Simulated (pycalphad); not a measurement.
Computed with pycalphad from the COST 507 light-alloy database (1999), at 1 atm. No gas phase is included, though pure Al would boil below 2777 °C. The database dates from 1999; later assessments differ in places, in temperatures and in the compounds included. Kinetics are ignored, which matters at the lower temperatures.

Task: How does the equilibrium phase assembly of Al-84.48Ta (wt.%) change on cooling from 2777 °C to 227 °C?

Result: 
| T (°C) | phases above | phases below |
|---|---|---|
| 1555.7 | liquid | liquid + SIGMA |
| 1546.6 | liquid + SIGMA | AL3TA2_H + SIGMA |
| 1224.9 | AL3TA2_H + SIGMA | AL3TA2_L + SIGMA |
Changes were sought between steps of 50 K, so a narrower field can be missed.

Database names, with the compositions (at.%) that they take in these runs: AL3TA2_H: Al 60 Ta 40; SIGMA: Ta 57-61 Al 39-43; AL3TA2_L: Al 60 Ta 40.
